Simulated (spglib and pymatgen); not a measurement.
**Yb(PRu)₂: one structure**

```
CELL_PARAMETERS angstrom
     -2.03422     2.03422     4.80540
      2.03422    -2.03422     4.80540
      2.03422     2.03422    -4.80540
ATOMIC_POSITIONS crystal
  Yb 0.00000 0.00000 0.00000
  P  0.36990 0.36990 0.00000
  P  0.63010 0.63010 0.00000
  Ru 0.25000 0.75000 0.50000
  Ru 0.75000 0.25000 0.50000
```

Problem. Give the reciprocal lattice vectors (with 2π) and the volume of the Brillouin zone.

Solution. rows in 1/Å:
```
0.0000  1.5444  0.6538
1.5444  0.0000  0.6538
1.5444  1.5444  0.0000
```

Zone volume 3.119 Å⁻³.

Problem. How many irreducible k-points remain of a Γ-centred 11×11×11 mesh, with time reversal?

Solution. 126 of 1331.

The structure is the DFT-relaxed one (GGA, GGA+U or r2SCAN) of Materials Project entry mp-568095. By spglib and pymatgen, symprec 0.01 Å.
